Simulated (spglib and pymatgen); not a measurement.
Space group C2/c (No. 15); a = 6.676 Å, b = 12.872 Å, c = 5.806 Å, α = 90.00°, β = 114.63°, γ = 90.00°

```tsv
atom	site	symmetry	x	y	z
Cu	4a	-1	0.0000	0.0000	0.0000
H	8f	1	0.2044	0.3844	0.2129
H	8f	1	0.2266	0.6283	0.0083
H	8f	1	0.0997	0.1887	0.5875
Br	4e	2	0.0000	0.6366	0.2500
N	8f	1	0.1843	0.1205	0.5999
```

Task: Which lines does a powder of this crystal give with neutron radiation (λ = 1.5401 Å)?

Result: Simulated powder pattern, neutron, λ = 1.5401 Å (kinematic, ideal powder, no thermal factors, coherent scattering alone; the 30 strongest lines at most, above 1 %, up to 2θ = 90°):

| 2θ (°) | I/Imax (%) | hkl |
|---|---|---|
| 13.74 | 61 | (020) |
| 16.13 | 44 | (110) |
| 25.39 | 34 | (130) |
| 30.49 | 50 | (-2 2 1) |
| 31.57 | 100 | (-1 1 2) |
| 33.91 | 46 | (131) |
| 47.14 | 26 | (-1 5 2) |
| 49.78 | 55 | (330) |
| 50.75 | 38 | (-2 6 1) |
| 53.31 | 25 | (-3 1 3) |
| 53.97 | 41 | (023) |
| 56.16 | 26 | (152) |
| 57.07 | 27 | (171) |
| 57.30 | 26 | (-3 3 3) |
| 57.91 | 61 | (350) |
| 59.44 | 44 | (-1 7 2) |
| 62.42 | 36 | (242) |
| 63.46 | 49 | (-4 4 2) |
| 64.10 | 41 | (-2 0 4) |
| 68.95 | 53 | (063) |
| 71.20 | 37 | (-2 4 4) |
| 72.57 | 32 | (-5 1 1) |
| 73.13 | 31 | (421)+(024) |
| 73.78 | 32 | (-1 9 2) |
| 75.98 | 21 | (-5 3 1) |
| 78.22 | 28 | (044)+(441) |
| 79.18 | 26 | (510) |
| 82.66 | 21 | (-5 5 1) |
| 86.50 | 32 | (461)+(064) |
| 89.49 | 25 | (-4 2 5) |

Coordinates from mp-866097 of the Materials Project (computed, not measured). Analysis: spglib and pymatgen, 0.01 Å.
